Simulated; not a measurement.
Molecule: C5H11O, net charge 0, doublet state. It need not be the lowest isomer of its formula. SMILES: [CH2]CC(O)CC
Geometry from a B3LYP-D3(BJ)/def2-TZVP optimisation:
```xyz
17

C      2.5758     0.0860    -0.2629
C      1.2545     0.7480    -0.3853
C      0.0674    -0.1866    -0.1307
C     -1.2721     0.5224    -0.3158
C     -2.4731    -0.4056    -0.1687
O      0.1631    -0.7988     1.1575
H      2.6968    -0.7660     0.3905
H      3.4528     0.5094    -0.7319
H      1.1458     1.2074    -1.3738
H      1.1742     1.5890     0.3280
H      0.1265    -1.0271    -0.8279
H     -1.3361     1.3392     0.4137
H     -1.2827     0.9942    -1.3030
H     -2.4703    -0.8934     0.8061
H     -3.4104     0.1428    -0.2753
H     -2.4554    -1.1886    -0.9304
H      0.1381    -0.1017     1.8244
```
Charge 0, spin multiplicity 2.

Computed values are from the program. Valence correlation only, unless marked. UHF or UKS for open shells. Spin-orbit coupling is left out. Non-relativistic. CBS marks a two-point X^-3 extrapolation of the correlation energy; Hartree-Fock from the larger set. [CCSD(T)-MP2]/basis is that difference in the basis named.

**Question.** What is the T1 diagnostic at CCSD/cc-pVTZ?

**Answer.** 0.010.

**Question.** What is the total energy at RI-MP2/CBS(cc-pVTZ,cc-pVQZ)+[CCSD(T)-MP2]/cc-pVTZ?

**Answer.** -271.9910 Eh.

**Question.** What is the dipole moment at CCSD(T)/aug-cc-pVDZ?

**Answer.** 1.73 D.

**Question.** What is the atomisation energy De at RI-MP2/CBS(cc-pVTZ,cc-pVQZ)+[CCSD(T)-MP2]/cc-pVTZ?

**Answer.** 1587.8 kcal/mol.
